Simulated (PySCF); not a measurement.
Gas-phase reaction: SiH3 ⇌ SiH2 + H

Energies from PySCF, thermal terms from the rigid-rotor harmonic-oscillator model, ideal gas at 1 bar. The comparison is the NASA 1993 polynomial table, which mixes measured and estimated data. After a fit of one offset per element over all species, the range-separated, M06-2X, PBE0/def2-QZVP and CCSD(T)/def2-TZVPP enthalpies, where run, lie to one side of the table for SiH3 (-20 kJ/mol): a fault of the table's entry, another state or a shared error of the levels is possible; this was not checked at source. † marks an energy on the PBE0/def2-TZVP geometry and frequencies; other levels use their own. CCSD(T) freezes the core. Open shells (unrestricted): SiH3 (multiplicity 2), H (multiplicity 2); the rest are closed-shell singlets. For this reaction the table lies outside the span of B3LYP, CCSD(T), M06-2X, MP2, PBE0, r2SCAN, ωB97M-V, ωB97X-V in their largest bases here; which side is off was not settled. CCSD(T) isn't extrapolated to the basis-set limit; its ΔH°(298 K) is 281.0 kJ in def2-SVP and 288.0 kJ in def2-TZVPP. The harmonic model lacks anharmonicity and excited electronic states, which grow with temperature; levels with a mode under 35 cm⁻¹ are left out. The table's entry may be an old estimate for SiH3, SiH2 (not checked at source).

```csv
level,"ΔH°(298 K), kJ",minus table,"ΔG°(2500 K), kJ"
table,254.0,-,-48.2
BLYP/def2-TZVP†,284.2,30.2,-0.8
CCSD(T)/def2-SVP†,281.0,27.0,-4.0
CCSD(T)/def2-TZVPP†,288.0,34.0,3.0
PBE/def2-TZVP†,292.8,38.8,7.8
PBE0/def2-TZVP,299.9,45.9,15.0
ωB97M-V/def2-TZVP†,280.5,26.5,-4.5
```
